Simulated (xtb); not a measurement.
xtb input:

```bash
xtb mol.xyz --gfn 2 --sp --chrg -1 --uhf 0
```
mol.xyz:
```
7

Si    -0.00252809     0.20600786     1.26483190
Si     0.00028961    -0.07169697    -1.09448491
H     -1.11366971    -0.83677321     1.45814679
H      1.14538885    -0.79653817     1.45610886
H      0.02391269    -1.43144842    -1.75384508
H     -1.18398486     0.57133264    -1.77157706
H      1.15969169     0.61307477    -1.77369133
```

Q: Predict the final energy.

A: -6.11817 Eh (GFN2-xTB).

It need not be the lowest isomer of its formula. Whether it binds its extra electron was not tested at this geometry.
